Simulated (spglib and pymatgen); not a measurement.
# LuAlB4 structure problem

LuAlB4: orthorhombic, a = 7.2631 Å, b = 9.2532 Å, c = 3.4871 Å, α = 90.00°, β = 90.00°, γ = 90.00°.

Task: Give the spacings of the planes (2 0 -1) and (2 -2 1) and the angle between them.

Result: d(2 0 -1) = 2.515 Å, d(2 -2 1) = 2.210 Å, angle between normals 92.0°; both lie in the zone [-1 -2 -2].

Task: Compute d for (-1 2 -1) and (-1 3 2) and their interplanar angle.

Result: d(-1 2 -1) = 2.600 Å, d(-1 3 2) = 1.486 Å, angle between normals 106.9°; both lie in the zone [7 3 -1].

Task: Compute d for (132) and (203) and their interplanar angle.

Result: d(132) = 1.486 Å, d(203) = 1.107 Å, angle between normals 29.1°; both lie in the zone [9 1 -6].

Coordinates from mp-973540 of the Materials Project (computed, not measured). Worked out with spglib and pymatgen to 0.01 Å.
